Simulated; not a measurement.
Unnamed-code run on a (110) slab of W (cut from a parent of space group no. 229; 5 atoms in the cell): self-consistent single point.

Computed with PBE (plane waves, PAW; the unnamed code).

```
CELL_PARAMETERS angstrom
      2.72296     0.00000     0.00000
     -3.63061     2.56723     0.00000
      0.00000     0.00000    22.89318
ATOMIC_POSITIONS crystal
  W  0.00000 0.00000 0.30577
  W  0.00000 0.50000 0.40288
  W  0.00000 0.00000 0.50000
  W  0.00000 0.50000 0.59712
  W  0.00000 0.00000 0.69423
```

Reference input (self-consistent single point, DFT, PBE, plane waves, default PAW files): basis.ecutwfc = 420 eV; kpoints.mp_grid.grid = 10 10 1; hamiltonian.xc = pbe; hamiltonian.pseudopotentials = {kind: paw} (the program's default PAW files); scf.occupations.method = fermi_dirac; scf.occupations.width = 0.1 eV. This run's input differs from it in these lines:

Input for the unnamed code:
```diff
@@ -15,3 +15,3 @@
 kpoints:
-  mp_grid: { grid: [10, 10, 1] }
+  mp_grid: { grid: [11, 11, 1] }
 hamiltonian:
```

Log, with long lists cut:

```
SCF iter   1: F=—  HF=-51921.283754 eV  |F-HF|=—  |Δ(HF+E_count)|=         —  Δρ=7.50e-3  dr2=1.22e0  ethr=1.77e-3  ⟨swp⟩=7.4  Hψ=15279  notcnv=0  defer=24
all-band conjugate gradients solve this SCF's bands
automatic band count: the SCF goes on with 49 bands, as 42 were too few: the levels above may hold too much charge
preconditioner: auto → LDOS
SCF iter   2: F=—  HF=-51921.248461 eV  |F-HF|=—  |Δ(HF+E_count)|=   3.53e-2  Δρ=2.71e-3  dr2=1.01e-1  ethr=1.75e-3  ⟨swp⟩=1.3  Hψ=2071  notcnv=0  defer=35
   [... lines left out ...]
SCF iter   4: F=—  HF=-51921.243152 eV  |F-HF|=—  |Δ(HF+E_count)|=   1.33e-4  Δρ=9.41e-5  dr2=2.46e-5  ethr=1.47e-6  ⟨swp⟩=2.2  Hψ=2374  notcnv=0  defer=50
SCF iter   5: F=—  HF=-51921.243244 eV  |F-HF|=—  |Δ(HF+E_count)|=   9.25e-5  Δρ=3.39e-5  dr2=2.99e-6  ethr=3.51e-8  ⟨swp⟩=3.3  Hψ=2994  notcnv=0  defer=47
SCF iter   6: F=—  HF=-51921.243245 eV  |F-HF|=—  |Δ(HF+E_count)|=   6.10e-7  Δρ=1.06e-5  dr2=6.34e-7  ethr=4.27e-9  ⟨swp⟩=3.2  Hψ=3176  notcnv=0  defer=47
SCF iter   7: F=-51921.243245 eV  HF=-51921.243245 eV  |F-HF|=4.32e-8  |Δ(HF+E_count)|=   6.66e-8  Δρ=3.43e-6  dr2=1.96e-8  ethr=1.43e-10  ⟨swp⟩=11.4  Hψ=9271  notcnv=0
SCF 1 converged in 7 iterations: F = -51921.243245 eV  dr2 = 1.96e-8
Free energy (F): -51921.243245 eV
Internal energy: -51921.131909 eV  (E = F + TS)
E sigma→0 (E₀):  -51921.187577 eV
Entropy (-TS):   -0.111336 eV (-22.267 meV/atom)
Fermi energy:    8.795080 eV
--- Forces (eV/Å), atoms counted from 1 ---
  atom   1  W      0.00000000     0.00000000     0.13384427
  atom   2  W     -0.00000000     0.00000000    -0.64714679
  atom   3  W      0.00000000     0.00000000     0.00000000
  atom   4  W      0.00000000    -0.00000000     0.64714679
  atom   5  W     -0.00000000    -0.00000000    -0.13384427
--- Stress (GPa, compression-positive) ---
        0.440236      -0.407611       0.000000
       -0.407611       0.152011       0.000000
        0.000000       0.000000       1.689142
  P = ⅓ Tr σ = 0.7605 GPa (7.605 kbar)
  The stress holds the Pulay correction. Without it, at fixed plane waves, as pw.x and ABINIT print it: P = 0.7242 GPa
```

The run converged in 7 iterations. Against the reference run the free energy falls by 2.8 meV/atom and the largest force goes from 0.695 to 0.647 eV/Å.

The starting cell has typed, rounded lattice constants, without a prior relaxation at this level. The slab is cut from that crystal, and its faces are unrelaxed. Its lattice was rescaled by up to half a per cent. Spin-orbit coupling is off. Spin polarisation is off.
